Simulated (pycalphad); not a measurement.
**Phase fractions of Zn-37.55Sn-42.49Al (wt.%)**

Source of the numbers: pycalphad with the COST 507 light-alloy database (1999); pressure 1 atm. These are 1990s assessments: newer ones move some temperatures and phases. Phase fractions are per mole of atoms.

```csv
T (°C),liquid,fcc,hcp (Zn),bct (Sn)
577,1.000,-,-,-
537,0.589,0.411,-,-
497,0.401,0.599,-,-
457,0.322,0.678,-,-
417,0.279,0.721,-,-
377,0.251,0.749,-,-
337,0.232,0.768,-,-
297,0.217,0.783,-,-
257,0.204,0.796,-,-
217,0.177,0.768,0.056,-
177,-,0.750,0.104,0.145
137,-,0.738,0.117,0.145
97,-,0.729,0.126,0.145
```
